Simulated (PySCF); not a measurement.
Gas-phase reaction: GaCl + 2 CH₃ → Ga(CH₃)₂Cl

Method: PySCF energies plus ideal-gas RRHO corrections (1 bar). † marks an energy on the PBE0/def2-TZVP geometry and frequencies; other levels use their own. MP2 and CCSD(T) freeze the core. Open shells (unrestricted): CH₃ (multiplicity 2); the rest are closed-shell singlets. B3LYP is the form with VWN-RPA correlation. Ga: all electrons, no relativistic terms. Ga(CH₃)₂Cl: computed as isolated molecules; such fragments, hydroxides, amides, oligomers or adducts are transient or little studied in the gas. MP2 isn't extrapolated to the basis-set limit. CCSD(T) isn't extrapolated to the basis-set limit.

```csv
level,"ΔH°(298 K), kJ"
B3LYP/def2-TZVP†,?
CCSD(T)/def2-SVP†,?
MP2/def2-TZVPP†,-450
PBE/def2-TZVP†,-396
PBE0/def2-QZVP†,-400
PBE0/def2-SVP†,-413
PBE0/def2-TZVP,?
r2SCAN/def2-TZVP†,-388
LDA/def2-TZVP†,?
ωB97X-V/def2-TZVP†,-427
```

Problem. Fill in the missing entries.

Solution. 
- B3LYP/def2-TZVP†, ΔH°(298 K), kJ: -355
- CCSD(T)/def2-SVP†, ΔH°(298 K), kJ: -396
- PBE0/def2-TZVP, ΔH°(298 K), kJ: -400
- LDA/def2-TZVP†, ΔH°(298 K), kJ: -511
